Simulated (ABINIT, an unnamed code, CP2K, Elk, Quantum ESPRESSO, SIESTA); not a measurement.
**Code comparison for LaP2Ru2 (P1, 5 atoms in the cell)**

Self-consistent single point, at a second geometry (lattice scaled by 0.98). First geometry:

```
CELL_PARAMETERS angstrom
     -2.01272     2.01272     5.47562
      2.01272    -2.01272     5.47562
      2.01272     2.01272    -5.47562
ATOMIC_POSITIONS crystal
  La 0.99321 0.00445 0.01800
  P  0.64840 0.64860 0.99194
  P  0.35913 0.35670 0.00178
  Ru 0.74531 0.24345 0.49516
  Ru 0.25395 0.74680 0.49312
```

Shared settings, as the unnamed code writes them: kpoints.mp_grid.grid = 4 4 6; scf.occupations.method = fermi_dirac; scf.occupations.width = 0.05 eV. Potentials and cutoffs stand in the table.

```
code                                                                                                                                      model  ΔF from the first geometry (meV/atom)  pressure (GPa)  largest force (eV/Å)       cutoff
----------------  -----------------------------------------------------------------------------------------------------------------------------  -------------------------------------  --------------  --------------------  -----------
SIESTA            GGA PBEsol, numerical atomic orbitals TZP, PseudoDojo PBEsol standard norm-conserving potentials (rewritten from UPF to PSML)                                   36.8           12.04                 2.560  grid 400 Ry
ABINIT                                                                                       PBEsol, PAW (JTH v2.0 PBE PAW, files made for PBE)                                   31.9           11.07                 2.289        52 Ry
unnamed                                                                                                         PBEsol, PAW files made with PBE                                   28.1           10.38                 2.235      default
CP2K                                                                 PBEsol, GPW, DZVP-MOLOPT-SR-GTH basis, GTH-PBE potentials (GTH_POTENTIALS)                                   42.8           13.02                 2.545  grid 500 Ry
Quantum ESPRESSO                                                                           PBEsol, GBRV 1.5 ultrasoft (PBESOL) pseudopotentials                                   27.6           10.37                 2.225        40 Ry
Elk                                                             PBEsol, all-electron FP-LAPW, Elk's shipped species files, default APW+lo basis                                   46.6               –                     –     rgkmax 7
```

Size of the force on each atom (eV/Å): Sizes of forces hide their directions.

```
code                La1     P2     P3    Ru4    Ru5
----------------  -----  -----  -----  -----  -----
SIESTA            1.074  2.560  1.277  0.724  0.771
ABINIT            0.983  2.289  1.073  0.724  0.735
unnamed           0.967  2.235  1.031  0.719  0.726
CP2K              1.060  2.545  1.240  0.744  0.758
Quantum ESPRESSO  0.969  2.225  1.012  0.714  0.703
```

A dash marks a value that a program does not give, or that is left out as unsure.

On the unnamed code's run: spin polarisation is off; with an odd number of electrons in the cell that forces a metal, and a magnetic state may lie lower.

The spread over the programs that give each value: ΔF from the first geometry within 19.0 meV/atom; pressure within 2.65 GPa; largest force within 0.335 eV/Å.

SIESTA and CP2K use small atom-centred bases, whose incompleteness enters pressures, forces and empty levels differently from a plane-wave cutoff. Elk treats all electrons, but the usual bases taken here (sphere radii, linearisation, local orbitals, empty states) were not tested for convergence, so the values are no reference for the others. The unnamed code's pressure is given at a fixed set of plane waves, as the other plane-wave codes print theirs; with its correction for the finite basis it is 10.50 GPa. In the pressure, SIESTA (by 1.66) and CP2K (by 2.64) lie more than 1 GPa from the median of the plane-wave programs. In the force vectors, SIESTA (by 0.326) and CP2K (by 0.311) lie more than 0.08 eV/Å from the median of the plane-wave programs.

The starting cell comes from a database of computed structures (which also holds hypothetical and non-ambient phases and stackings), without a prior relaxation at this level. Its atoms were displaced at random from the sites of space group no. 139. For this run, on top of that: lattice scaled by 0.98.

Keys are those of the unnamed code.
